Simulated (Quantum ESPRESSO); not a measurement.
```
Li2NaBrO
1.0
    4.73818     0.00000     0.00000
    0.00000     3.98867     0.00000
    0.00000     0.00000     3.98867
Na Li Br O
1 2 1 1
Direct
  0.50000   0.00000   0.00000
  0.00000   0.50000   0.00000
  0.00000   0.00000   0.50000
  0.50000   0.50000   0.50000
  0.00000   0.00000   0.00000
```
The cell was made here from a computed Materials Project entry: one of 3 Li replaced by Na, cell and atoms relaxed (PBE without dispersion, pw.x of a modified build of Quantum ESPRESSO, symmetry kept). The parent is Li3BrO in Pm-3m; whether this form has been observed was not checked. The swapped cell is a model, not a known phase. Stability against distortions was not tested.

A lattice sum over point charges, one formal value an element (Li +1, Br -1, O -2, Na +1), with no Sternheimer factor, costs far less than a self-consistent run. Taken along the main axis of each site's self-consistent tensor, it gives:

```
site             V along that axis, point charges (a.u.)
---------------  ---------------------------------------
Na (atom 1)                                       -0.040
Li (atoms 2, 3)                                   -0.112
Br (atom 4)                                       -0.003
O (atom 5)                                        -0.031
```

How do the values of a PBE PAW density (pw.x of Quantum ESPRESSO, JTH datasets) with the all-electron reconstruction of Petrilli and co-workers compare?


```csv
site,"Vzz, PAW (a.u.)",PAW over point charges
Na,-0.242,6.0
Li,-0.071,0.6
Br,0.552,–
O,-0.117,3.8
```
  Cores are frozen. Against all-electron runs on small test molecules, this scheme's |Vzz| missed by +6 % on Li, −5 % on Br, −2 to +6 % on O. Na had no test against all-electron runs.
